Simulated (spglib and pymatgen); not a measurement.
Space group P4₂/nmc, origin choice 1 (No. 137); a = 5.3426 Å, b = 5.3426 Å, c = 7.4625 Å, α = 90.00°, β = 90.00°, γ = 90.00°

```json
[
 {"atom": "Dy", "site": "2a", "symmetry": "-4m2", "x": "0.0000", "y": "0.0000", "z": "0.0000"},
 {"atom": "B", "site": "8g", "symmetry": ".m.", "x": "0.3311", "y": "0.0000", "z": "0.3484"},
 {"atom": "Rh", "site": "8g", "symmetry": ".m.", "x": "0.0000", "y": "0.2492", "z": "0.3557"}
]
```

Task: Decompose the zone-centre vibrations into irreducible representations and say which are IR or Raman active.

Result: Point group 4/mmm, 18 atoms in the primitive cell, 54 modes. Γ = 4A1g + 2A2g + 5B1g + 2B2g + 7Eg + 2A1u + 5A2u + 2B1u + 4B2u + 7Eu. Acoustic: A2u + Eu. IR active: 4A2u + 6Eu. Raman active: 4A1g + 5B1g + 2B2g + 7Eg. Silent: 2A2g + 2A1u + 2B1u + 4B2u. (Labels as in phonopy's character tables, standard setting.)

Structure: Materials Project mp-1105740, relaxed with DFT. Worked out with spglib and pymatgen to 0.01 Å.
